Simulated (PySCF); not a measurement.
Computed shifts of a molecule C2H5NO2Si, PBE/pcSseg-1 in PySCF, GIAO, gas phase, atoms alike by connectivity averaged where their shifts nearly agree, in ppm (number of nuclei): ²⁹Si: -48.8 (1). ¹⁵N: 51.9 (1). ¹³C: 123.7 (1), 55.5 (1). ¹H: 5.37 (2), 4.06 (3). References: ²⁹Si against TMS (σ = 335.4 ppm); ¹⁵N against NH3 (σ = 267.0 ppm); ¹³C against TMS (σ = 182.0 ppm); ¹⁷O against H2O (σ = 334.3 ppm); ¹H against TMS (σ = 31.49 ppm), references at their B3LYP-D3(BJ)/def2-TZVP geometries, non-relativistic. Coordinates come from a B3LYP-D3(BJ)/def2-SVP optimisation. The values are those of a single conformer.

**Question.** Pick the molecule that these values belong to.
A. C=C1O[SiH](N)O1
B. N[SiH]1OC=CO1
C. O[Si]1(O)C=NC1
D. CO[SiH2]N=C=O

**Answer.** D, CO[SiH2]N=C=O
